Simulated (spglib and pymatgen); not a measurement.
Space group Cmcm (No. 63); a = 2.9748 Å, b = 10.1226 Å, c = 7.8288 Å, α = β = γ = 90.00°

| atom | site | symmetry | x | y | z |
|---|---|---|---|---|---|
| V | 4c | m2m | 0.0000 | 0.0355 | 0.2500 |
| V | 8f | m.. | 0.0000 | 0.3728 | 0.0446 |
| Ga | 4c | m2m | 0.5000 | 0.2425 | 0.2500 |
| N | 4a | 2/m.. | 0.0000 | 0.0000 | 0.0000 |

Problem. List the spots of the zero-order Laue zone for the beam along [110].

Solution. one of each Friedel pair, out to 0.80 1/Å (kinematic intensities, thin crystal, no double diffraction; above 0.5 % of the strongest):

```csv
hkl,g (1/Å),d (Å),I (%)
1 -1 1,0.373,2.681,2.4
1 -1 -1,0.373,2.681,2.4
1 -1 2,0.434,2.306,36
1 -1 -2,0.434,2.306,36
004,0.511,1.957,100
1 -1 3,0.519,1.926,31
1 -1 -3,0.519,1.926,31
1 -1 4,0.620,1.614,3.3
1 -1 -4,0.620,1.614,3.3
1 -1 5,0.728,1.373,1.2
1 -1 -5,0.728,1.373,1.2
2 -2 2,0.746,1.341,1.2
2 -2 -2,0.746,1.341,1.2
006,0.766,1.305,14
2 -2 3,0.799,1.252,14
2 -2 -3,0.799,1.252,14
```

Coordinates from mp-1078963 of the Materials Project (computed, not measured). By spglib and pymatgen, symprec 0.01 Å.
